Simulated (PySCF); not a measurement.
Gas-phase reaction: 2 SrOH + H₂ → 2 Sr + 2 H₂O

Method: PySCF energies (xtb for GFN2) plus ideal-gas RRHO corrections (1 bar). 'Table' is the NASA 1993 thermochemical table (part measured, part estimated). † marks an energy on the PBE0/def2-TZVP geometry and frequencies; other levels use their own. Open shells (unrestricted): SrOH (multiplicity 2); the rest are closed-shell singlets. GFN2 has no spin-polarisation term. Sr: scalar-relativistic def2 core potential, no spin-orbit coupling. The table's entry may be an old estimate for SrOH (not checked at source).

BLYP/def2-TZVP† gives ΔH°(298 K) = 250.3 kJ.

Problem. What does GFN2-xTB give, and where does the table lie?

Solution. GFN2-xTB: 170.3 kJ. Table: 255.4 kJ.
